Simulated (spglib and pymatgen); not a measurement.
The cell below is in an arbitrary setting: basis, origin, orientation and order of atoms are not standard.

```xyz
15
Lattice="-3.3401 -5.7852 0.0000 3.3401 -1.9284 -4.2312 0.0000 3.8568 8.4624" Properties=species:S:1:pos:R:3 pbc="T T T"
H      0.5846    -4.0544    -1.9029
H      2.8186    -1.5636    -1.9029
H     -1.3175     0.4410     7.2959
H      0.9166    -0.9250    -1.1665
H      0.5186    -2.8153     2.3283
H     -2.3576    -4.0925     3.0647
K      2.4206     0.4029     1.1212
K     -0.9195    -1.5255     4.2716
O     -0.5228    -3.2168    -0.6102
O      0.7575     0.9050     3.6210
O      0.7436    -2.0276     1.7719
O      1.1542    -4.6431    -2.4593
O      2.0239    -1.7626    -2.4593
O      0.3469     3.5205     7.8522
Sn    -0.9195    -1.5255     0.5809
```

Problem. Determine the space group and list the independent atoms.

Solution. Trigonal, point group -3, Pearson symbol hR15; the primitive cell holds 15 atoms. Sites, in one of the equivalent choices of origin:

Space group R-3, hexagonal axes (No. 148); a = b = 6.680 Å, c = 12.694 Å, α = β = 90.00°, γ = 120.00°

```json
[
 {"atom": "K", "site": "6c", "symmetry": "3.", "x": "0.0000", "y": "0.0000", "z": "0.2908"},
 {"atom": "Sn", "site": "3a", "symmetry": "-3.", "x": "0.0000", "y": "0.0000", "z": "0.0000"},
 {"atom": "H", "site": "18f", "symmetry": "1", "x": "0.4437", "y": "0.0066", "z": "0.1957"},
 {"atom": "O", "site": "18f", "symmetry": "1", "x": "0.0868", "y": "0.2924", "z": "0.0938"}
]
```

Structure: Materials Project mp-510002, relaxed with DFT. (spglib and pymatgen; tolerance 0.01 Å.)
